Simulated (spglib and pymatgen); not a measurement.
**BaBiClO₂ in Cmcm**

Space group Cmcm (No. 63); a = 5.994 Å, b = 13.392 Å, c = 5.784 Å, α = β = γ = 90.00°

| atom | site | symmetry | x | y | z |
|---|---|---|---|---|---|
| Ba | 4c | m2m | 0.0000 | 0.3826 | 0.2500 |
| Bi | 4c | m2m | 0.0000 | 0.0741 | 0.2500 |
| Cl | 4c | m2m | 0.0000 | 0.7459 | 0.2500 |
| O | 8e | 2.. | 0.2276 | 0.0000 | 0.0000 |

In the conventional cell, repeated periodically, the O atom at (0.2276, 0.0000, 0.0000) of the first cell is replaced by Sc; no atom relaxes.

Task: What space group results, and how do the sites split?

Result: Monoclinic, point group 2 (order 2, from 8), Pearson symbol mP20. Geometry alone; nothing is said of energy. Sites in one of the equivalent settings:

Space group P2 (No. 3); a = 5.7839 Å, b = 5.9940 Å, c = 13.3918 Å, α = 90.00°, β = 90.00°, γ = 90.00°

```json
[
 {"atom": "Ba", "site": "2e", "symmetry": "1", "x": "0.2500", "y": "0.0000", "z": "0.3826"},
 {"atom": "Ba", "site": "2e", "symmetry": "1", "x": "0.7500", "y": "0.5000", "z": "0.1174"},
 {"atom": "Bi", "site": "2e", "symmetry": "1", "x": "0.2500", "y": "0.0000", "z": "0.0741"},
 {"atom": "Bi", "site": "2e", "symmetry": "1", "x": "0.2500", "y": "0.5000", "z": "0.5741"},
 {"atom": "Cl", "site": "2e", "symmetry": "1", "x": "0.2500", "y": "0.5000", "z": "0.2459"},
 {"atom": "Cl", "site": "2e", "symmetry": "1", "x": "0.2500", "y": "0.0000", "z": "0.7459"},
 {"atom": "O", "site": "1a", "symmetry": "2", "x": "0.0000", "y": "0.7724", "z": "0.0000"},
 {"atom": "Sc", "site": "1a", "symmetry": "2", "x": "0.0000", "y": "0.2276", "z": "0.0000"},
 {"atom": "O", "site": "1c", "symmetry": "2", "x": "0.5000", "y": "0.2276", "z": "0.0000"},
 {"atom": "O", "site": "1c", "symmetry": "2", "x": "0.5000", "y": "0.7724", "z": "0.0000"},
 {"atom": "O", "site": "1b", "symmetry": "2", "x": "0.0000", "y": "0.2724", "z": "0.5000"},
 {"atom": "O", "site": "1b", "symmetry": "2", "x": "0.0000", "y": "0.7276", "z": "0.5000"},
 {"atom": "O", "site": "1d", "symmetry": "2", "x": "0.5000", "y": "0.7276", "z": "0.5000"},
 {"atom": "O", "site": "1d", "symmetry": "2", "x": "0.5000", "y": "0.2724", "z": "0.5000"}
]
```

Coordinates from mp-552806 of the Materials Project (computed, not measured). Analysis: spglib and pymatgen, 0.01 Å.
